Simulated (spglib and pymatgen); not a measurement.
```cif
data_Br2GdLaO2
_chemical_formula_sum 'La1 Gd1 Br2 O2'
_space_group_name_H-M_alt 'P4mm'
_space_group_IT_number 99
_space_group_name_Hall 'P 4 -2'
_cell_length_a 4.03464
_cell_length_b 4.03464
_cell_length_c 8.04942
_cell_angle_alpha 90.000
_cell_angle_beta 90.000
_cell_angle_gamma 90.000
loop_
_atom_site_label
_atom_site_type_symbol
_atom_site_symmetry_multiplicity
_atom_site_Wyckoff_symbol
_atom_site_fract_x
_atom_site_fract_y
_atom_site_fract_z
_atom_site_occupancy
La1 La 1 a 0.00000 0.00000 0.84834 1
Gd1 Gd 1 b 0.50000 0.50000 0.14452 1
Br1 Br 1 b 0.50000 0.50000 0.64915 1
Br2 Br 1 a 0.00000 0.00000 0.34740 1
O1 O 2 c 0.00000 0.50000 0.00530 1
```

Describe the stacking of atomic layers parallel to (110) and the surface mesh of an ideal cut.

Surface mesh 5.706 Å × 8.049 Å, angle 90.0°, area 45.93 Å². The stacking repeats (up to a lateral shift) every 2.853 Å. Layers (atoms within 0.1 Å grouped), per mesh:

| layer | height (Å) | atoms | gap to next (Å) |
|---|---|---|---|
| 1 | 0.00 | O2 | 1.43 |
| 2 | 1.43 | Br2 La Gd | 1.43 |

The structure is the DFT-relaxed one (GGA, GGA+U or r2SCAN) of Materials Project entry mp-1222815. (spglib and pymatgen; tolerance 0.01 Å.)
